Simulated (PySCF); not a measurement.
Gas-phase reaction: 3 WF4NH + 5 O ⇌ 3 WOF4 + 2 NO + NH3

Energies from PySCF, thermal terms from the rigid-rotor harmonic-oscillator model, ideal gas at 1 bar. † marks an energy on the PBE0/def2-TZVP geometry and frequencies. Open shells (unrestricted): O (multiplicity 3), NO (multiplicity 2); the rest are closed-shell singlets. Spin-orbit splitting is ignored; it lowers the true energy and changes the entropy of O, NO. W: scalar-relativistic def2 core potential, no spin-orbit coupling. WF4NH: computed as isolated molecules; such fragments, hydroxides, amides, oligomers or adducts are transient or little studied in the gas.

LDA/def2-TZVP† gives ΔH°(298 K) = -2377 kJ.

Q: What do PBE0/def2-QZVP†, ωB97M-V/def2-TZVP†, BLYP/def2-TZVP† give?

A: PBE0/def2-QZVP†: -1875 kJ; ωB97M-V/def2-TZVP†: -1892 kJ; BLYP/def2-TZVP†: -2017 kJ. For scale, ΔH°(298 K) is -2377 kJ at this level, -1892 kJ at ωB97M-V/def2-TZVP†, and runs from -3174 to -890 kJ over the 18 levels computed.
